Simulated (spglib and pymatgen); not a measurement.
**Cs5FeO4: one structure**

Space group P2₁/c (No. 14); a = 8.9610 Å, b = 10.7129 Å, c = 11.1910 Å, α = γ = 90.00°, β = 97.70°

| atom | site | symmetry | x | y | z |
|---|---|---|---|---|---|
| Cs | 4e | 1 | 0.0445 | 0.6692 | 0.0319 |
| Cs | 4e | 1 | 0.2675 | 0.1497 | 0.2406 |
| Cs | 4e | 1 | 0.4358 | 0.8095 | 0.0212 |
| Cs | 4e | 1 | 0.1082 | 0.5066 | 0.3574 |
| Cs | 4e | 1 | 0.3992 | 0.4671 | 0.1403 |
| Fe | 4e | 1 | 0.2203 | 0.8321 | 0.2674 |
| O | 4e | 1 | 0.2037 | 0.9270 | 0.1208 |
| O | 4e | 1 | 0.7111 | 0.4371 | 0.0970 |
| O | 4e | 1 | 0.0264 | 0.7683 | 0.2830 |
| O | 4e | 1 | 0.6397 | 0.2011 | 0.2457 |

Primitive lattice vectors (Å):
```
 8.9610   0.0000   0.0000
 0.0000  10.7129   0.0000
-1.4992   0.0000  11.0901
```

**Question.** Compute the reciprocal basis b1, b2, b3 (a_i·b_j = 2π δ_ij).

**Answer.** rows in 1/Å:
```
0.7012  0.0000  0.0948
0.0000  0.5865  0.0000
0.0000  0.0000  0.5666
```

Zone volume 0.2330 Å⁻³.

**Question.** How many irreducible k-points remain of a Γ-centred 6×4×4 mesh, with time reversal?

**Answer.** 42 of 96.

The structure is the DFT-relaxed one (GGA, GGA+U or r2SCAN) of Materials Project entry mp-1201412. (spglib and pymatgen; tolerance 0.01 Å.)
